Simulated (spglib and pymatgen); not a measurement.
```yaml
crystal:
  lattice:
    - [2.08846, -7.19852, 0.00000]
    - [2.08846, 7.19852, 0.00000]
    - [0.00000, 0.00000, 5.81080]
  atoms:
    - { symbol: Ba, position: [0.64343, 0.35657, 0.03596] }
    - { symbol: Ba, position: [0.35657, 0.64343, 0.53596] }
    - { symbol: Ni, position: [0.91128, 0.08872, 0.00037] }
    - { symbol: Ni, position: [0.08872, 0.91128, 0.50037] }
    - { symbol: F, position: [0.83042, 0.16958, 0.26840] }
    - { symbol: F, position: [0.16958, 0.83042, 0.76840] }
    - { symbol: F, position: [0.57905, 0.42095, 0.49748] }
    - { symbol: F, position: [0.42095, 0.57905, 0.99748] }
    - { symbol: F, position: [0.97508, 0.02492, 0.68953] }
    - { symbol: F, position: [0.02492, 0.97508, 0.18953] }
    - { symbol: F, position: [0.80190, 0.19810, 0.79858] }
    - { symbol: F, position: [0.19810, 0.80190, 0.29858] }
```

Problem. Write the same structure as an XYZ file.

Solution. 
```xyz
12
Lattice="2.0885 -7.1985 0.0000 2.0885 7.1985 0.0000 0.0000 0.0000 5.8108" Properties=species:S:1:pos:R:3 pbc="T T T"
Ba     2.0885    -2.0650     0.2090
Ba     2.0885     2.0650     3.1144
Ni     2.0885    -5.9212     0.0021
Ni     2.0885     5.9212     2.9075
F      2.0885    -4.7571     1.5596
F      2.0885     4.7571     4.4650
F      2.0885    -1.1381     2.8908
F      2.0885     1.1381     5.7962
F      2.0885    -6.8397     4.0067
F      2.0885     6.8397     1.1013
F      2.0885    -4.3465     4.6404
F      2.0885     4.3465     1.7350
```

The structure is the DFT-relaxed one (GGA, GGA+U or r2SCAN) of Materials Project entry mp-555321. By spglib and pymatgen, symprec 0.01 Å.
